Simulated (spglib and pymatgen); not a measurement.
A powder of TmBiTe₃ is trigonal.

Simulated powder pattern, Cu Kα, λ = 1.54184 Å (kinematic, ideal powder, no thermal factors, no anomalous dispersion; the 18 strongest lines at most, above 1 %, up to 2θ = 90°):

```json
[
 {"2θ (°)": "8.28", "I/Imax (%)": "12"},
 {"2θ (°)": "16.61", "I/Imax (%)": "13"},
 {"2θ (°)": "23.60", "I/Imax (%)": "4.6"},
 {"2θ (°)": "27.30", "I/Imax (%)": "100"},
 {"2θ (°)": "32.50", "I/Imax (%)": "9.2"},
 {"2θ (°)": "36.71", "I/Imax (%)": "33"},
 {"2θ (°)": "38.98", "I/Imax (%)": "9.1"},
 {"2θ (°)": "41.18", "I/Imax (%)": "38"},
 {"2θ (°)": "43.81", "I/Imax (%)": "9.9"},
 {"2θ (°)": "44.69", "I/Imax (%)": "6.6"},
 {"2θ (°)": "50.12", "I/Imax (%)": "19"},
 {"2θ (°)": "51.62", "I/Imax (%)": "5.0"},
 {"2θ (°)": "56.34", "I/Imax (%)": "9.8"},
 {"2θ (°)": "60.54", "I/Imax (%)": "9.4"},
 {"2θ (°)": "66.80", "I/Imax (%)": "16"},
 {"2θ (°)": "67.84", "I/Imax (%)": "8.6"},
 {"2θ (°)": "72.12", "I/Imax (%)": "9.4"},
 {"2θ (°)": "75.05", "I/Imax (%)": "6.5"}
]
```

Question: What lattice and cell parameters give these lines?

Answer: Centring R, a = b = 4.3843 Å, c = 32.0251 Å, α = β = 90.00°, γ = 120.00°. Lines: 8.28° (0003), 16.61° (0006), 23.60° (1 0 -1 1), 27.30° (0 1 -1 5), 32.50° (0 1 -1 8), 36.71° (1 0 -1 10), 38.98° (0 1 -1 11), 41.18° (1 1 -2 0), 43.81° (1 0 -1 13), 44.69° (1 1 -2 6), 50.12° (2 0 -2 5), 51.62° (1 0 -1 16), 56.34° (0 2 -2 10), 60.54° (1 1 -2 15), 66.80° (1 2 -3 5), 67.84° (1 1 -2 18), 72.12° (2 1 -3 10), 75.05° (3 0 -3 0). The structure behind the pattern has space group R3m, hexagonal axes (No. 160); the lines alone need not fix it.

Coordinates from mp-1216578 of the Materials Project (computed, not measured). Worked out with spglib and pymatgen to 0.01 Å.
